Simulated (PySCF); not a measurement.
Gas-phase reaction: 3 InH + InBr3 → 3 InBr + InH3

Energies from PySCF (xtb for GFN2), thermal terms from the rigid-rotor harmonic-oscillator model, ideal gas at 1 bar. † marks an energy on the PBE0/def2-TZVP geometry and frequencies; other levels use their own. MP2 freezes the core. All species are closed-shell singlets. In: scalar-relativistic def2 core potential, no spin-orbit coupling. Br: all electrons, no relativistic terms. InH, InH3: computed as isolated molecules; such fragments, hydroxides, amides, oligomers or adducts are transient or little studied in the gas. MP2 isn't extrapolated to the basis-set limit; its ΔH°(298 K) is -247.1 kJ in def2-SVP and -272.4 kJ in def2-TZVPP. The harmonic model lacks anharmonicity and excited electronic states, which grow with temperature; levels with a mode under 35 cm⁻¹ are left out. Soft modes under 120 cm⁻¹ make the harmonic entropy rough for InBr3.

```json
[
 {"level": "BLYP/def2-TZVP†", "ΔE electronic, kJ": "-292", "ΔH°(298 K), kJ": "-281", "ΔS°(298 K), J/K": "11", "ΔG°(1200 K), kJ": "-288"},
 {"level": "GFN2-xTB", "ΔE electronic, kJ": "-276", "ΔH°(298 K), kJ": "-264", "ΔS°(298 K), J/K": "-1", "ΔG°(1200 K), kJ": "-255"},
 {"level": "MP2/def2-SVP†", "ΔE electronic, kJ": "-258", "ΔH°(298 K), kJ": "-247", "ΔS°(298 K), J/K": "11", "ΔG°(1200 K), kJ": "-253"},
 {"level": "PBE/def2-TZVP†", "ΔE electronic, kJ": "-287", "ΔH°(298 K), kJ": "-276", "ΔS°(298 K), J/K": "11", "ΔG°(1200 K), kJ": "-282"},
 {"level": "PBE0/def2-QZVP†", "ΔE electronic, kJ": "-280", "ΔH°(298 K), kJ": "-269", "ΔS°(298 K), J/K": "11", "ΔG°(1200 K), kJ": "-275"},
 {"level": "PBE0/def2-SVP†", "ΔE electronic, kJ": "-279", "ΔH°(298 K), kJ": "-268", "ΔS°(298 K), J/K": "11", "ΔG°(1200 K), kJ": "-275"},
 {"level": "PBE0/def2-TZVP", "ΔE electronic, kJ": "-280", "ΔH°(298 K), kJ": "-269", "ΔS°(298 K), J/K": "11", "ΔG°(1200 K), kJ": "-276"},
 {"level": "r2SCAN/def2-TZVP†", "ΔE electronic, kJ": "-286", "ΔH°(298 K), kJ": "-275", "ΔS°(298 K), J/K": "11", "ΔG°(1200 K), kJ": "-281"},
 {"level": "LDA/def2-TZVP†", "ΔE electronic, kJ": "-295", "ΔH°(298 K), kJ": "-284", "ΔS°(298 K), J/K": "11", "ΔG°(1200 K), kJ": "-291"},
 {"level": "ωB97M-V/def2-TZVP†", "ΔE electronic, kJ": "-270", "ΔH°(298 K), kJ": "-259", "ΔS°(298 K), J/K": "11", "ΔG°(1200 K), kJ": "-266"}
]
```
ΔH° is lowest at LDA/def2-TZVP† and highest at MP2/def2-SVP†. No reference value is set beside these.
